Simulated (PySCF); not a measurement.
Gas-phase reaction: SnF2 + Cl2 → SnCl2 + F2

Computed with PySCF (xtb for GFN2) and rigid-rotor harmonic-oscillator thermochemistry at 1 bar. † marks an energy on the PBE0/def2-TZVP geometry and frequencies; other levels use their own. MP2 and CCSD(T) freeze the core. All species are closed-shell singlets. B3LYP is the form with VWN-RPA correlation. Sn: scalar-relativistic def2 core potential, no spin-orbit coupling. MP2 isn't extrapolated to the basis-set limit; its ΔH°(298 K) is 291.5 kJ in def2-SVP and 322.3 kJ in def2-TZVPP. CCSD(T) isn't extrapolated to the basis-set limit; its ΔH°(298 K) is 270.8 kJ in def2-SVP and 304.7 kJ in def2-TZVPP. The harmonic model lacks anharmonicity and excited electronic states, which grow with temperature; levels with a mode under 35 cm⁻¹ are left out. Soft modes under 120 cm⁻¹ make the harmonic entropy rough for SnCl2.

```json
[
 {"level": "B3LYP/def2-TZVP†", "ΔE electronic, kJ": "314", "ΔH°(298 K), kJ": "315", "ΔS°(298 K), J/K": "3", "ΔG°(1600 K), kJ": "310"},
 {"level": "BLYP/def2-TZVP†", "ΔE electronic, kJ": "308", "ΔH°(298 K), kJ": "309", "ΔS°(298 K), J/K": "3", "ΔG°(1600 K), kJ": "304"},
 {"level": "CCSD(T)/def2-SVP†", "ΔE electronic, kJ": "270", "ΔH°(298 K), kJ": "271", "ΔS°(298 K), J/K": "3", "ΔG°(1600 K), kJ": "266"},
 {"level": "GFN2-xTB", "ΔE electronic, kJ": "278", "ΔH°(298 K), kJ": "279", "ΔS°(298 K), J/K": "-5", "ΔG°(1600 K), kJ": "287"},
 {"level": "MP2/def2-TZVPP†", "ΔE electronic, kJ": "322", "ΔH°(298 K), kJ": "322", "ΔS°(298 K), J/K": "3", "ΔG°(1600 K), kJ": "318"},
 {"level": "PBE0/def2-SVP†", "ΔE electronic, kJ": "252", "ΔH°(298 K), kJ": "253", "ΔS°(298 K), J/K": "3", "ΔG°(1600 K), kJ": "248"},
 {"level": "PBE0/def2-TZVP", "ΔE electronic, kJ": "304", "ΔH°(298 K), kJ": "304", "ΔS°(298 K), J/K": "3", "ΔG°(1600 K), kJ": "300"},
 {"level": "r2SCAN/def2-TZVP†", "ΔE electronic, kJ": "303", "ΔH°(298 K), kJ": "303", "ΔS°(298 K), J/K": "3", "ΔG°(1600 K), kJ": "298"}
]
```
ΔH° is lowest at PBE0/def2-SVP† and highest at MP2/def2-TZVPP†. No reference value is set beside these.
